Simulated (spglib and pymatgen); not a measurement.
GaI3: one structure

The cell below is in an arbitrary setting: basis, origin, orientation and order of atoms are not standard.

```cif
data_Ga4I12
_chemical_formula_sum 'Ga4 I12'
_space_group_name_H-M_alt 'P 1'
_space_group_IT_number 1
_cell_length_a 11.64909
_cell_length_b 6.30382
_cell_length_c 13.02726
_cell_angle_alpha 90.000
_cell_angle_beta 112.856
_cell_angle_gamma 122.761
loop_
_space_group_symop_operation_xyz
  'x, y, z'
loop_
_atom_site_label
_atom_site_type_symbol
_atom_site_fract_x
_atom_site_fract_y
_atom_site_fract_z
_atom_site_occupancy
Ga1 Ga 0.30387 0.35885 0.73243 1
Ga2 Ga 0.51041 0.06539 0.32839 1
Ga3 Ga 0.01041 0.05691 0.82839 1
Ga4 Ga 0.80387 0.35037 0.23243 1
I1 I 0.54089 0.86910 0.16547 1
I2 I 0.28580 0.08500 0.23212 1
I3 I 0.53427 0.85082 0.48871 1
I4 I 0.78001 0.56494 0.07211 1
I5 I 0.02848 0.33076 0.32870 1
I6 I 0.28001 0.09656 0.57211 1
I7 I 0.77339 0.54666 0.39535 1
I8 I 0.04089 0.31416 0.66547 1
I9 I 0.27339 0.10160 0.89535 1
I10 I 0.52848 0.82768 0.82870 1
I11 I 0.78580 0.58808 0.73212 1
I12 I 0.03427 0.31920 0.98871 1
```

Find the space group, the conventional cell and the occupied Wyckoff positions.

Monoclinic, point group 2/m, Pearson symbol mP16; the primitive cell holds 16 atoms. Sites, in one of the equivalent choices of origin:

Space group P2₁/c (No. 14); a = 9.7961 Å, b = 6.3038 Å, c = 12.1566 Å, α = 90.00°, β = 108.11°, γ = 90.00°

```
atom  site  symmetry       x       y       z
----  ----  --------  ------  ------  ------
Ga      4e         1  0.1947  0.0042  0.0480
I       4e         1  0.6688  0.2658  0.2917
I       4e         1  0.3231  0.2515  0.4517
I       4e         1  0.0013  0.7225  0.3851
```

Coordinates from mp-30954 of the Materials Project (computed, not measured). (spglib and pymatgen; tolerance 0.01 Å.)
